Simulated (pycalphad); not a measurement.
An equivalent pycalphad script:

```python
from pycalphad import Database, equilibrium, calculate, variables as v
import numpy as np
db = Database('COST507.tdb')
comps = ['CU', 'MG', 'VA']
phases = ['CUMG2', 'FCC_A1', 'HCP_A3', 'LAVES_C15', 'LIQUID']
eq = equilibrium(db, comps, phases, {v.X('MG'): 0.957, v.T: np.arange(1600, 349, -50), v.P: 101325, v.N: 1}, output=['HM', 'SM'])
```

Source of the numbers: pycalphad with the COST 507 light-alloy database (1999); pressure 1 atm. No gas phase is included, though pure Mg would boil below 1327 °C. The data set is of 1999 and partly superseded. Amounts are mole fractions of atoms. Diffusion is slow at the low end, where real alloys seldom reach equilibrium.

Results at three of the temperatures:

```
T = 1400.00 K, P = 101325 Pa, N = 1 mol of atoms
G = -82729 J/mol, H = 41435 J/mol, S = 88.69 J/(mol K)  (SER reference)
chemical potentials (J/mol): Cu -133058, Mg -80468
phase             fraction      x(Cu)      x(Mg)
LIQUID              1.0000     0.0430     0.9570
```

```
T = 900.00 K, P = 101325 Pa, N = 1 mol of atoms
G = -41879 J/mol, H = 24385 J/mol, S = 73.63 J/(mol K)  (SER reference)
chemical potentials (J/mol): Cu -82835, Mg -40039
phase             fraction      x(Cu)      x(Mg)
LIQUID              1.0000     0.0430     0.9570
```

```
T = 400.00 K, P = 101325 Pa, N = 1 mol of atoms
G = -14672 J/mol, H = 1369 J/mol, S = 40.10 J/(mol K)  (SER reference)
chemical potentials (J/mol): Cu -41524, Mg -13466
phase             fraction      x(Cu)      x(Mg)
HCP_A3              0.8710   3.09e-07     1.0000
CUMG2               0.1290     0.3333     0.6667
```

Changes of the phase set, refined by bisection:

```
T (°C)  phases above  phases below
------  ------------  ------------
612.6         liquid  hcp + liquid
486.6   hcp + liquid   CUMG2 + hcp
```

Database names, with the compositions (at.%) that they take in these runs: CUMG2: Mg 67 Cu 33. HCP_A3 is hcp.
